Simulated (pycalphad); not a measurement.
All values are pycalphad results on the COST 507 light-alloy database (1999) (1 atm), not direct measurements. The database dates from 1999; later assessments differ in places, in temperatures and in the compounds included. Kinetics are ignored, which matters at the lower temperatures.

### Question
How does the equilibrium phase assembly of Cu-2.21Ni (at.%) change on cooling from 1677 °C to 237 °C?

### Answer
```json
[
 {"T (°C)": "1098.1", "phases above": "LIQUID", "phases below": "FCC_A1 + LIQUID"},
 {"T (°C)": "1093.5", "phases above": "FCC_A1 + LIQUID", "phases below": "FCC_A1"}
]
```
Changes were sought between steps of 40 K, so a narrower field can be missed.

FCC_A1 is fcc.
